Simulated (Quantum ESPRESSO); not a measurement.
KNbSO$_{2}$, space group P4/mmm (No. 123):

```
CELL_PARAMETERS angstrom
      4.92595     0.00000     0.00000
      0.00000     4.04781     0.00000
      0.00000     0.00000     4.04781
ATOMIC_POSITIONS crystal
  K  0.00000 0.00000 0.00000
  Nb 0.50000 0.50000 0.50000
  S  0.00000 0.50000 0.50000
  O  0.50000 0.00000 0.50000
  O  0.50000 0.50000 0.00000
```
The cell was made here from a computed Materials Project entry: one of 3 O replaced by S, cell and atoms relaxed (PBE without dispersion, pw.x of a modified build of Quantum ESPRESSO, symmetry kept). The parent is KNbO3 in Pm-3m. The swapped cell is a model, not a known phase. Stability against distortions was not tested. The run has no spin polarisation.

| site | Wyckoff letter | site symmetry |
|---|---|---|
| K | a | 4/mmm |
| Nb | d | 4/mmm |
| S | c | 4/mmm |
| O | e | mmm |

Cores are frozen. Against all-electron runs on small test molecules, this scheme's |Vzz| missed by +10 % on K, −3 % on S, −2 to +6 % on O. Nb had no test against all-electron runs.

### Question
Where does symmetry force the field gradient to vanish or to be axial, and what does the PAW reconstruction of the field gradient on a scalar-relativistic PBE ground state (Quantum ESPRESSO, JTH datasets) give?

### Answer
| site | by symmetry | Vzz (a.u.) | η_Q |
|---|---|---|---|
| K | axial, η = 0 (an axis of order 3 or more) | 0.310 | 0.00 |
| Nb | axial, η = 0 (an axis of order 3 or more) | 1.530 | 0.00 |
| S | axial, η = 0 (an axis of order 3 or more) | 0.698 | 0.00 |
| O | η is free | -0.302 | 0.27 |
